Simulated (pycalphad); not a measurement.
**Phase fractions of Mg-10.32Al-0.84Cu (at.%)**

All values are pycalphad results on the COST 507 light-alloy database (1999) (1 atm), not direct measurements. The database dates from 1999; later assessments differ in places, in temperatures and in the compounds included. Amounts are mole fractions of atoms. Diffusion is slow at the low end, where real alloys seldom reach equilibrium.

| T (K) | LIQUID | HCP_A3 | QPHASE | TAU | ALMG_GAMMA |
|---|---|---|---|---|---|
| 870 | 1.000 | - | - | - | - |
| 830 | 0.600 | 0.400 | - | - | - |
| 790 | 0.349 | 0.651 | - | - | - |
| 750 | 0.221 | 0.779 | - | - | - |
| 690 | - | 0.955 | 0.045 | - | - |
| 650 | - | 0.952 | 0.042 | 0.006 | - |
| 610 | - | 0.915 | - | 0.085 | - |
| 570 | - | 0.889 | - | 0.088 | 0.023 |
| 530 | - | 0.857 | - | 0.086 | 0.057 |
| 490 | - | 0.831 | - | 0.085 | 0.084 |
| 450 | - | 0.811 | - | 0.084 | 0.105 |
| 410 | - | 0.796 | - | 0.083 | 0.120 |
| 370 | - | 0.785 | - | 0.083 | 0.132 |

Database names, with the compositions (at.%) that they take in these runs: QPHASE: Al 44 Mg 38 Cu 19; TAU: Al 48-50 Mg 40-42 Cu 10; ALMG_GAMMA: Mg 59 Al 41. HCP_A3 is hcp.
